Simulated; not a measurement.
# Transmission past a defect: armchair graphene nanoribbon (N = 4, H edges), Pt in place of one edge or surface C, part 2 of 4

Wanted: the relaxed defect and the transmission past it, beside the channels of the perfect wire.

DFT PBE, plane waves, PAW; relaxation of a wire's period (the session's first sound run).

So far. Step 2 (Relaxing the period): The cell's length comes to 4.324 Å with spin left out.

### Step 3. The perfect wire

This step: DFT PBE, plane waves, PAW; channels and complex bands of a perfect wire.

At the relaxed period the Bloch states of the perfect wire are found at each energy: those that move forward count the open channels, and those that decay describe how a disturbance dies away inside the wire itself. An energy step of 0.05 eV is too coarse for the program's thermal average, and saves time.

Contents of input.yaml:

```yaml
crystal:
  lattice:
    - [12.543, 0.0, 0.0]
    - [0.0, 7.0, 0.0]
    - [0.0, 0.0, 4.3239214408]
  atoms:
    - { symbol: C, position: [0.354757898, 0.5, 0.008257472] }
    - { symbol: C, position: [0.548978842, 0.5, 0.999325095] }
    - { symbol: C, position: [0.354757898, 0.5, 0.325075861] }
    - { symbol: C, position: [0.548978842, 0.5, 0.334008238] }
    - { symbol: H, position: [0.721727157, 0.5, 0.389700584] }
    - { symbol: H, position: [0.27823797, 0.5, 0.44363275] }
    - { symbol: C, position: [0.450986285, 0.5, 0.499325095] }
    - { symbol: C, position: [0.645207229, 0.5, 0.508257472] }
    - { symbol: C, position: [0.450986285, 0.5, 0.834008238] }
    - { symbol: C, position: [0.645207229, 0.5, 0.825075861] }
    - { symbol: H, position: [0.27823797, 0.5, 0.889700584] }
    - { symbol: H, position: [0.721727157, 0.5, 0.94363275] }
kpoints:
  mp_grid: { grid: [1, 1, 19] }
scf:
  occupations: { method: fermi_dirac, width: 0.05 }
hamiltonian:
  xc: pbe
output:
  transmission:
    e_range: [-1.5, 1.5]
    de: 0.05
    kmesh: [1, 1]
    reduced_basis: true
    leads: [[0, 0]]
basis:
  ecutwfc: "340 eV"
```

Command:

```sh
$ dft run input.yaml --threads 8 --pin off --max-ram 16384MiB --backend cpu --events-out ev --progress --plain --runs-dir out
```

Numbers of over 12 decimals in the logs are rounded to 6 here.

The log of the run:

```text
Warning: basis.ecutwfc = 340 eV is below the records' recommended 420 eV, and the density's cutoff is lower with it unless basis.ecutrho_ratio is high enough to keep the records' density cutoff: compare with a run at a higher cutoff
[...]
Crystal: 12 atoms, lattice volume = 379.645 Å³
Basis set: ecut = 340 eV, 5417 PW (Γ)
Bands: 30, of which v1, the nominal top of the filled ones, is band 18 counted from 1 (17 counted from 0)
Symmetry: 8 space group operations
[...]
k-points: 10 of 19
[...]
SCF iter   1: F=—  HF=-2070.469370 eV  |F-HF|=—  |Δ(HF+E_count)|=         —  Δρ=2.83e-3  dr2=4.79e-2  ethr=1.77e-3  ⟨swp⟩=6.4  Hψ=1631  notcnv=0  defer=16
[...]
SCF iter   6: F=-2070.464839 eV  HF=-2070.464839 eV  |F-HF|=1.64e-8  |Δ(HF+E_count)|=   1.94e-6  Δρ=3.74e-6  dr2=3.16e-8  ethr=2.78e-10  ⟨swp⟩=13.5  Hψ=1790  notcnv=0
SCF 1 converged in 6 iterations: F = -2070.464839 eV  dr2 = 3.16e-8
[...]
transmission: 5 of 30 steps passed
transmission: 10 of 30 steps passed
[...]
transmission: 30 of 30 steps passed
SCF converged after 6 iterations
Free energy (F): -2070.464839 eV
[...]
Internal energy: -2070.464839 eV  (E = F + TS)
E sigma→0 (E₀):  -2070.464839 eV
Fermi energy:    -1.614360 eV
[...]
--- Band table (eV; the first three rows and the last of 10) ---
  k-point 0: bands = [... 14 lower, -5.7490, -5.0872, -3.0160, -2.8574, -0.3943, -0.2800, 1.1237, 1.7328, ... 8 higher]
  k-point 1: bands = [... 14 lower, -5.7583, -5.1234, -3.1399, -2.8863, -0.2695, -0.2586, 1.1445, 1.7549, ... 8 higher]
  k-point 2: bands = [... 14 lower, -5.7964, -5.2282, -3.4511, -2.9710, -0.2353, 0.0881, 1.2070, 1.8203, ... 8 higher]
  k-point 9: bands = [... 14 lower, -6.7426, -6.4083, -4.7454, -4.5047, 0.9105, 1.1977, 2.8373, 3.1873, ... 8 higher]
--- Transmission ---
  basis      : 625 plane waves across, 5 finite elements along
  points     : 1, standing for a mesh of 1 x 1
  energies   : 61 from -1.500000 to 1.500000 eV about the Fermi level, 0.050000 eV apart; the leads are filled to 0.000000 eV, and channels, transmission and decay are at 0.000000 eV
  crystal 0  : C8H4, at the sites [0, 0], period 4.3239 Å: whole cells are its period
    offset         : up to 0.0000 Å between an atom of the period and one for which it stands
    channels       : 0.000000e0 a spin
    conductance    : none, the energies end too early or step too widely for 300 K: set another output.transmission.e_range or a lower de, or, where they end at an eighth of basis.ecutwfc, a higher one
    slowest decay  : 0.1662 /Å at (0.0000, 0.0000)
```

Run time: 17 s. Hardware: 8 threads of Arm Neoverse V1, shared host; peak memory 1.2 GiB.

Numbers from this step:

| Quantity | Value |
| --- | --- |
| channels at the energy nearest the Fermi level, one spin | 0 |
| slowest decay in the lead at the energy nearest the Fermi level | 0.1662 Å⁻¹ |
| band gap | 2.463 eV |

Table of open channels of the lead, one spin by energy, zero at the Fermi level:

```
energy (eV)  open channels of the lead, one spin
      -1.50                                    2
      -1.40                                    1
      -1.30                                    1
      -1.20                                    0
      -1.10                                    0
      -1.00                                    0
      -0.90                                    0
      -0.80                                    0
      -0.65                                    0
      -0.55                                    0
      -0.45                                    0
      -0.35                                    0
      -0.25                                    0
      -0.15                                    0
      -0.05                                    0
       0.00                                    0
       0.05                                    0
       0.15                                    0
       0.25                                    0
       0.35                                    0
       0.45                                    0
       0.55                                    0
       0.65                                    0
       0.80                                    0
       0.90                                    0
       1.00                                    0
       1.10                                    0
       1.20                                    0
       1.30                                    1
       1.40                                    2
       1.50                                    2
```

The slowest values at each energy, most degenerate partners merged, listed up to 1.5 1/Å. The Im kz of the slowest decaying states by energy, zero at the Fermi level:

```
energy (eV)  decay 1 (Å⁻¹)  decay 2 (Å⁻¹)  decay 3 (Å⁻¹)  decay 4 (Å⁻¹)
      -1.50          0.460          0.480          0.554          0.878
      -1.40         0.0250          0.466          0.484          0.556
      -1.25         0.0189         0.0829          0.475          0.490
      -1.15          0.103          0.143          0.481          0.493
      -1.00          0.124          0.223          0.489          0.498
      -0.90          0.135          0.263          0.493          0.501
      -0.80          0.143          0.297          0.497          0.504
      -0.65          0.153          0.343          0.503          0.507
      -0.55          0.158          0.372          0.507          0.510
      -0.40          0.164          0.418          0.511          0.513
      -0.30          0.166          0.457          0.514          0.514
      -0.20          0.167          0.514          0.516          0.516
      -0.05          0.167          0.507          0.518          0.519
       0.00          0.166          0.504          0.518          0.520
       0.05          0.165          0.501          0.519          0.521
       0.20          0.162          0.490          0.520          0.523
       0.30          0.158          0.481          0.521          0.524
       0.40          0.153          0.471          0.522          0.525
       0.55          0.144          0.454          0.522          0.525
       0.65          0.135          0.441          0.522          0.525
       0.80          0.120          0.417          0.522          0.525
       0.90          0.106          0.399          0.522          0.524
       1.00         0.0893          0.377          0.521          0.523
       1.15         0.0490          0.333          0.520          0.521
       1.25          0.209          0.368          0.519          0.520
       1.40          0.420          0.516          0.518          0.563
       1.50          0.438          0.513          0.518          0.561
```

By hand: a barrier of this wire, of length L, would pass T ∝ exp(−2κL) at this energy; with κ = 0.166 Å⁻¹ one decade takes ln 10 / (2κ) = 6.93 Å.

At the computed energy nearest the Fermi level there are 0 channels a spin; the gap is 2.46 eV.

(Continued in part 3 of 4.)

[Logs are printed without paths, hosts, clocks, repeated set-up lines and the standing remarks that a program may print on its own settings, such as how far it seeks lower states.]

[Hosts, paths, dates, database ids (printed as entryN), source tags and the programs' standing remarks are cut or masked in the printed files.]
